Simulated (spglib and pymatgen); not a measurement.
Data:

```
CELL_PARAMETERS angstrom
     -4.44320     4.44369     4.65114
      4.44320    -4.44369     4.65114
      4.44320     4.44369    -4.65114
ATOMIC_POSITIONS crystal
  Sc 0.73441 0.95207 0.21766
  Sc 0.26559 0.04793 0.78234
  Sc 0.73441 0.51675 0.78234
  Sc 0.26559 0.48325 0.21766
  Sc 0.51503 0.81246 0.70257
  Sc 0.48497 0.18754 0.29743
  Sc 0.10989 0.81246 0.29743
  Sc 0.89011 0.18754 0.70257
  Sc 0.21365 0.69092 0.90457
  Sc 0.78635 0.30908 0.09543
  Sc 0.78635 0.69092 0.47727
  Sc 0.21365 0.30908 0.52273
  In 0.00000 0.00000 0.00000
  In 0.50000 0.50000 0.00000
  Co 0.50000 0.87438 0.37438
  Co 0.50000 0.12562 0.62562
  Co 0.11649 0.61649 0.50000
  Co 0.88351 0.38351 0.50000
```

Problem. Reduce this cell to its standard setting and name the space group.

Solution. Orthorhombic, point group mmm, Pearson symbol oI36; the primitive cell holds 18 atoms. Sites, in one of the equivalent choices of origin:

Space group Immm (No. 71); a = 8.886 Å, b = 8.887 Å, c = 9.302 Å, α = 90.00°, β = 90.00°, γ = 90.00°

```
atom  site  symmetry       x       y       z
----  ----  --------  ------  ------  ------
Sc      8m       .m.  0.2177  0.0000  0.2656
Sc      8l       m..  0.0000  0.2974  0.1875
Sc      8n       ..m  0.3091  0.2137  0.0000
In      2a       mmm  0.0000  0.0000  0.0000
In      2c       mmm  0.0000  0.0000  0.5000
Co      4f       2mm  0.1256  0.5000  0.0000
Co      4j       mm2  0.5000  0.0000  0.1165
```

Coordinates from mp-1209292 of the Materials Project (computed, not measured). Analysis: spglib and pymatgen, 0.01 Å.
